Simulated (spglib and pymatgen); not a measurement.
# CsDy2Ag3Te5 structure problem

```yaml
crystal:
  lattice:
    - [2.29156, -8.25564, 0.00000]
    - [2.29156, 8.25564, 0.00000]
    - [0.00000, 0.00000, 18.67909]
  atoms:
    - { symbol: Cs, position: [0.55766, 0.44234, 0.25000] }
    - { symbol: Cs, position: [0.44234, 0.55766, 0.75000] }
    - { symbol: Dy, position: [0.69222, 0.30778, 0.90580] }
    - { symbol: Dy, position: [0.30778, 0.69222, 0.09420] }
    - { symbol: Dy, position: [0.30778, 0.69222, 0.40580] }
    - { symbol: Dy, position: [0.69222, 0.30778, 0.59420] }
    - { symbol: Ag, position: [0.84136, 0.15864, 0.25000] }
    - { symbol: Ag, position: [0.15864, 0.84136, 0.75000] }
    - { symbol: Ag, position: [0.08268, 0.91732, 0.46475] }
    - { symbol: Ag, position: [0.91732, 0.08268, 0.53525] }
    - { symbol: Ag, position: [0.91732, 0.08268, 0.96475] }
    - { symbol: Ag, position: [0.08268, 0.91732, 0.03525] }
    - { symbol: Te, position: [0.06537, 0.93463, 0.88204] }
    - { symbol: Te, position: [0.93463, 0.06537, 0.11796] }
    - { symbol: Te, position: [0.93463, 0.06537, 0.38204] }
    - { symbol: Te, position: [0.06537, 0.93463, 0.61796] }
    - { symbol: Te, position: [0.67752, 0.32248, 0.42882] }
    - { symbol: Te, position: [0.32248, 0.67752, 0.57118] }
    - { symbol: Te, position: [0.32248, 0.67752, 0.92882] }
    - { symbol: Te, position: [0.67752, 0.32248, 0.07118] }
    - { symbol: Te, position: [0.24559, 0.75441, 0.25000] }
    - { symbol: Te, position: [0.75441, 0.24559, 0.75000] }
```

Problem. Give it as an XYZ file.

Solution. 
```xyz
22
Lattice="2.2916 -8.2556 0.0000 2.2916 8.2556 0.0000 0.0000 0.0000 18.6791" Properties=species:S:1:pos:R:3 pbc="T T T"
Cs     2.2916    -0.9520     4.6698
Cs     2.2916     0.9520    14.0093
Dy     2.2916    -3.1738    16.9195
Dy     2.2916     3.1738     1.7596
Dy     2.2916     3.1738     7.5800
Dy     2.2916    -3.1738    11.0991
Ag     2.2916    -5.6363     4.6698
Ag     2.2916     5.6363    14.0093
Ag     2.2916     6.8905     8.6811
Ag     2.2916    -6.8905     9.9980
Ag     2.2916    -6.8905    18.0207
Ag     2.2916     6.8905     0.6584
Te     2.2916     7.1763    16.4757
Te     2.2916    -7.1763     2.2034
Te     2.2916    -7.1763     7.1362
Te     2.2916     7.1763    11.5429
Te     2.2916    -2.9311     8.0100
Te     2.2916     2.9311    10.6691
Te     2.2916     2.9311    17.3495
Te     2.2916    -2.9311     1.3296
Te     2.2916     4.2006     4.6698
Te     2.2916    -4.2006    14.0093
```

Coordinates from mp-1190421 of the Materials Project (computed, not measured). Worked out with spglib and pymatgen to 0.01 Å.
